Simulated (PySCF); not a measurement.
Gas-phase reaction: 2 CH3SiH2 + C2H6 = 2 ethylsilane

Method: PySCF energies plus ideal-gas RRHO corrections (1 bar). † marks an energy on the PBE0/def2-TZVP geometry and frequencies; other levels use their own. MP2 and CCSD(T) freeze the core. 6-31G* has spherical d functions here. Open shells (unrestricted): CH3SiH2 (multiplicity 2); the rest are closed-shell singlets. B3LYP is the form with VWN-RPA correlation. CH3SiH2: computed as isolated molecules; such fragments, hydroxides, amides, oligomers or adducts are transient or little studied in the gas. MP2 isn't extrapolated to the basis-set limit. CCSD(T) isn't extrapolated to the basis-set limit.

```json
[
 {"level": "B3LYP/def2-TZVP†", "ΔH°(298 K), kJ": "(withheld)"},
 {"level": "CCSD(T)/def2-SVP†", "ΔH°(298 K), kJ": "-263"},
 {"level": "HF/6-31G*", "ΔH°(298 K), kJ": "(withheld)"},
 {"level": "HF/def2-TZVP†", "ΔH°(298 K), kJ": "(withheld)"},
 {"level": "MP2/def2-SVP†", "ΔH°(298 K), kJ": "-264"},
 {"level": "PBE/def2-SVP", "ΔH°(298 K), kJ": "-250"}
]
```

Q: Complete the blanks.

A: 
- B3LYP/def2-TZVP†, ΔH°(298 K), kJ: -243
- HF/6-31G*, ΔH°(298 K), kJ: -191
- HF/def2-TZVP†, ΔH°(298 K), kJ: -188
